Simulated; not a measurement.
**Worked example: self-consistent single point of a (001) slab of TiN (cut from a parent of space group no. 225; 8 atoms in the cell) in the unnamed code**

Computed with PBEsol, PAW files made with PBE (plane waves; the unnamed code).

Input:

Input for the unnamed code:
```yaml
# TiN
crystal:
  lattice:
    - [3.013123, 0.000000, 0.000000]
    - [-3.013123, 3.013123, 0.000000]
    - [0.000000, 0.000000, 20.391813]
  atoms:
    - { symbol: N, position: [1.000000, 0.500000, 0.447758] }
    - { symbol: N, position: [0.000000, 0.000000, 0.343275] }
    - { symbol: N, position: [1.000000, 0.500000, 0.656725] }
    - { symbol: N, position: [0.000000, 0.000000, 0.552242] }
    - { symbol: Ti, position: [0.000000, 0.000000, 0.447758] }
    - { symbol: Ti, position: [1.000000, 0.500000, 0.343275] }
    - { symbol: Ti, position: [0.000000, 0.000000, 0.656725] }
    - { symbol: Ti, position: [1.000000, 0.500000, 0.552242] }
basis:
  ecutwfc: 420.0 eV
kpoints:
  mp_grid:
    grid: [12, 12, 1]
hamiltonian:
  xc: pbesol
  pseudopotentials:
    paw: { folder: ./paw }
    kind: paw
scf:
  occupations:
    method: fermi_dirac
    width: 0.1 eV
output:
  forces: true
  eigenvalues: true
  stress: true
```

Output (repeated stretches shortened):

```
WARN dft: RAYON_NUM_THREADS=1 ignored (pool sized by the plan → 1); use --threads N
Pseudopotentials: kind: paw
Pseudopotential: N, paw, valence charge 5
Pseudopotential: Ti, paw, valence charge 12
Crystal: 8 atoms, lattice volume = 185.135 Å³
Basis set: ecut = 420 eV, 3565 PW (Γ), exchange–correlation on 48×60×288 points (8 copies of the dense FFT grid, shifted against one another)
Bands: 42, of which v1, the nominal top of the filled ones, is band 34 counted from 1 (33 counted from 0)
Symmetry: 16 space group operations
Space group: P4/nmm (ITA 129), of the structure as read, at distance tolerance 5.7e-5 Å
k-points: 28 of 144
PAW frozen core: N, regenerated for the run's functional, and the local potential with it
PAW frozen core: Ti, regenerated for the run's functional, and the local potential with it
Initial density: superposition of atomic densities (neutral atoms: chi_scale 0, normalization atom)
Initial wavefunctions: pseudopotential atomic-orbital guess
Eigensolver: davidson
Functional: x = pbesol(κ = 0.804, μ = 0.12345679012345678), c = pbesol(β = 0.046)
SCF iter   1: F=—  HF=-11433.891790 eV  |F-HF|=—  |Δ(HF+E_count)|=         —  Δρ=1.31e-1  dr2=5.34e1  ethr=3.10e-3  ⟨swp⟩=7.5  Hψ=5818  notcnv=0
all-band conjugate gradients solve this SCF's bands
preconditioner: auto → LDOS
SCF iter   2: F=—  HF=-11433.658122 eV  |F-HF|=—  |Δ(HF+E_count)|=   2.34e-1  Δρ=1.71e-1  dr2=9.42e1  ethr=3.10e-3  ⟨swp⟩=10.4  Hψ=6307  notcnv=0  defer=1
SCF iter   3: F=—  HF=-11422.818706 eV  |F-HF|=—  |Δ(HF+E_count)|=    1.08e1  Δρ=2.74e-2  dr2=8.60e-1  ethr=3.10e-3  ⟨swp⟩=6.5  Hψ=3809  notcnv=0  defer=6
SCF iter   4: F=—  HF=-11422.671256 eV  |F-HF|=—  |Δ(HF+E_count)|=   1.47e-1  Δρ=7.22e-3  dr2=2.97e-1  ethr=1.27e-3  ⟨swp⟩=3.2  Hψ=2270  notcnv=0  defer=5
SCF iter   5: F=—  HF=-11422.652988 eV  |F-HF|=—  |Δ(HF+E_count)|=   1.83e-2  Δρ=3.23e-3  dr2=6.61e-2  ethr=4.37e-4  ⟨swp⟩=2.5  Hψ=1683  notcnv=0  defer=2
SCF iter   6: F=—  HF=-11422.645182 eV  |F-HF|=—  |Δ(HF+E_count)|=   7.81e-3  Δρ=8.30e-4  dr2=8.90e-3  ethr=9.72e-5  ⟨swp⟩=2.4  Hψ=1718  notcnv=0
SCF iter   7: F=—  HF=-11422.644478 eV  |F-HF|=—  |Δ(HF+E_count)|=   7.04e-4  Δρ=3.99e-4  dr2=1.71e-3  ethr=1.31e-5  ⟨swp⟩=2.2  Hψ=1467  notcnv=0
SCF iter   8: F=—  HF=-11422.644263 eV  |F-HF|=—  |Δ(HF+E_count)|=   2.15e-4  Δρ=1.49e-4  dr2=5.92e-5  ethr=2.51e-6  ⟨swp⟩=2.8  Hψ=1902  notcnv=0
SCF iter   9: F=—  HF=-11422.644483 eV  |F-HF|=—  |Δ(HF+E_count)|=   2.19e-4  Δρ=4.29e-5  dr2=6.71e-6  ethr=8.71e-8  ⟨swp⟩=3.6  Hψ=2505  notcnv=0
SCF iter  10: F=—  HF=-11422.644486 eV  |F-HF|=—  |Δ(HF+E_count)|=   3.54e-6  Δρ=1.16e-5  dr2=7.20e-7  ethr=9.87e-9  ⟨swp⟩=2.8  Hψ=1976  notcnv=0
SCF iter  11: F=-11422.644487 eV  HF=-11422.644487 eV  |F-HF|=6.35e-8  |Δ(HF+E_count)|=   6.39e-7  Δρ=2.36e-6  dr2=6.87e-9  ethr=1.47e-10  ⟨swp⟩=16.7  Hψ=6949  notcnv=0
SCF 1 converged in 11 iterations: F = -11422.644487 eV  dr2 = 6.87e-9
SCF converged after 11 iterations
Free energy (F): -11422.644487 eV
Harris-Foulkes:  -11422.644487 eV  (|F-HF|=6.35e-8)
Internal energy: -11422.479507 eV  (E = F + TS)
E sigma→0 (E₀):  -11422.561997 eV
Entropy (-TS):   -0.164980 eV (-20.622 meV/atom)
Fermi energy:    5.417351 eV
--- Per-component energies (eV) ---
  E_band       = -1146.111780
  E_kinetic    = 1626.813686
  E_local      = -58056.610387  (includes V_loc(G=0)·N_el)
  E_nonlocal   = 384.160494
  E_hartree    = 28273.650163
  E_xc         = -697.599478
  E_vxc        = -881.388987  (∫ρ·V_xc dr)
  E_paw        = -4556.550614  (= ΣΔE_a)
  E_vpaw       = -766.389439  (= ΣTr[D̂ρ^β])
  E_aug_tail   = 0.002894  (compensation charges beyond the density's cutoff)
  E_ewald      = 21602.983802
  E_core_change = 0.669933  (= ΣΔE_core)
  E_smearing   = -0.164980  (= −TS)
  E_closure    = -0.000000  (closes the sum)
  Σ components = -11422.644487   (vs F -11422.644487, Δ=0.00e0)
--- Forces (eV/Å), atoms counted from 1 ---
  atom   1  N     -0.00000000     0.00000000    -0.74434905
  atom   2  N      0.00000000     0.00000000    -0.85290403
  atom   3  N     -0.00000000     0.00000000     0.85290403
  atom   4  N      0.00000000     0.00000000     0.74434905
  atom   5  Ti    -0.00000000     0.00000000    -0.09088509
  atom   6  Ti    -0.00000000     0.00000000     2.18228510
  atom   7  Ti     0.00000000     0.00000000    -2.18228510
  atom   8  Ti     0.00000000     0.00000000     0.09088509
  max |Σ_I F_I| component: 2.64e-16 eV/Å
--- Stress (GPa, compression-positive) ---
       -9.102995       0.000000      -0.000000
        0.000000      -9.102995       0.000000
       -0.000000       0.000000      -5.815824
  P = ⅓ Tr σ = -8.0073 GPa (-80.073 kbar)
  The stress holds the Pulay correction. Without it, at fixed plane waves, as pw.x and ABINIT print it: P = -8.1530 GPa
--- Band table (eV; the first three rows and the last of 28) ---
  k-point 0: bands = ["-52.2078", "-52.2056", "-52.0673", "-52.0069", "-28.7778", "-28.7385", "-28.5123", "-28.4318", "-28.4318", "-28.4098", "-28.4098", "-28.3297", "-28.3297", "-28.2884", "-28.2508", "-28.2508", "-11.2258", "-10.4798", "-9.8641", [...]
  k-point 1: bands = ["-52.2052", "-52.2032", "-52.0646", "-52.0062", "-28.7716", "-28.7399", "-28.5346", "-28.4523", "-28.4266", "-28.4132", "-28.4060", "-28.3678", "-28.3273", "-28.2724", "-28.2703", "-28.2503", "-11.1394", "-10.4031", "-9.7996", [...]
  k-point 2: bands = ["-52.1983", "-52.1968", "-52.0571", "-52.0043", "-28.7551", "-28.7471", "-28.5943", "-28.5101", "-28.4325", "-28.4320", "-28.4121", "-28.3956", "-28.3206", "-28.3127", "-28.2632", "-28.2495", "-10.8927", "-10.1875", "-9.6190", [...]
  k-point 27: bands = ["-52.1405", "-52.1405", "-51.9805", "-51.9805", "-28.7335", "-28.7335", "-28.6805", "-28.6805", "-28.6349", "-28.6349", "-28.5739", "-28.5739", "-28.4650", "-28.4650", "-28.4026", "-28.4026", "-9.9567", "-9.9567", "-9.2392", [...]
```

The run converged in 11 iterations.

The starting cell has typed, rounded lattice constants, without a prior relaxation at this level. The slab is cut from that crystal, and its faces are unrelaxed. Its lattice was rescaled by up to half a per cent. Spin polarisation is off, so a magnetic state, if there is one, cannot be reached. Forces in this geometry exceed 1 eV/Å.
